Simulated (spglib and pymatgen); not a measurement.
Space group P6₃/mmc (No. 194); a = 7.0952 Å, b = 7.0952 Å, c = 17.6088 Å, α = 90.00°, β = 90.00°, γ = 120.00°

```json
[
 {"atom": "Rb", "site": "4f", "symmetry": "3m.", "x": "0.3333", "y": "0.6667", "z": "0.0885"},
 {"atom": "Rb", "site": "2b", "symmetry": "-6m2", "x": "0.0000", "y": "0.0000", "z": "0.2500"},
 {"atom": "Mg", "site": "4f", "symmetry": "3m.", "x": "0.6667", "y": "0.3333", "z": "0.1603"},
 {"atom": "Mg", "site": "2a", "symmetry": "-3m.", "x": "0.0000", "y": "0.0000", "z": "0.0000"},
 {"atom": "Cl", "site": "12k", "symmetry": ".m.", "x": "0.3320", "y": "0.1660", "z": "0.0818"},
 {"atom": "Cl", "site": "6h", "symmetry": "mm2", "x": "0.5077", "y": "0.0154", "z": "0.2500"}
]
```

Primitive lattice vectors (Å):
```
 7.0952   0.0000   0.0000
-3.5476   6.1447   0.0000
 0.0000   0.0000  17.6088
```

### Question
Give the reciprocal lattice vectors (with 2π) and the volume of the Brillouin zone.

### Answer
rows in 1/Å:
```
0.8855  0.5113  0.0000
0.0000  1.0225  0.0000
0.0000  0.0000  0.3568
```

Zone volume 0.3231 Å⁻³.

### Question
How many irreducible k-points remain of a Γ-centred 6×6×2 mesh, with time reversal?

### Answer
14 of 72.

The structure is the DFT-relaxed one (GGA, GGA+U or r2SCAN) of Materials Project entry mp-662499. By spglib and pymatgen, symprec 0.01 Å.
